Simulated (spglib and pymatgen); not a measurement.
Space group Im-3m (No. 229); a = b = c = 8.3459 Å, α = β = γ = 90.00°

| atom | site | symmetry | x | y | z |
|---|---|---|---|---|---|
| Yb | 8c | .-3m | 0.2500 | 0.2500 | 0.2500 |
| Ge | 12e | 4m.m | 0.0000 | 0.0000 | 0.3167 |
| Ir | 12d | -4m.2 | 0.0000 | 0.2500 | 0.5000 |
| Ir | 2a | m-3m | 0.0000 | 0.0000 | 0.0000 |

Task: List the strongest reflections for Cu Kα radiation (λ = 1.54184 Å).

Result: Simulated powder pattern, Cu Kα, λ = 1.54184 Å (kinematic, ideal powder, no thermal factors, no anomalous dispersion; the 30 strongest lines at most, above 1 %, up to 2θ = 90°):

```csv
2θ (°),d (Å),I/Imax (%),hkl
15.01,5.901,9.2,(110)
26.15,3.407,24,(211)
30.29,2.951,14,(220)
37.32,2.409,100,(222)
40.44,2.231,39,(321)
43.37,2.086,70,(400)
46.15,1.967,5.9,(411)+(330)
51.35,1.779,18,(332)
53.81,1.704,2.4,(422)
56.20,1.637,2.1,(510)+(431)
60.79,1.524,3.3,(521)
63.00,1.475,41,(440)
67.32,1.391,1.2,(442)+(600)
69.42,1.354,11,(532)+(611)
71.49,1.320,5.4,(620)
73.54,1.288,3.4,(541)
75.57,1.258,31,(622)
77.58,1.231,12,(631)
79.58,1.205,12,(444)
81.56,1.180,1.1,(543)+(550)
85.50,1.136,11,(633)+(721)
87.46,1.115,3.8,(642)
```

The structure is the DFT-relaxed one (GGA, GGA+U or r2SCAN) of Materials Project entry mp-17578. By spglib and pymatgen, symprec 0.01 Å.
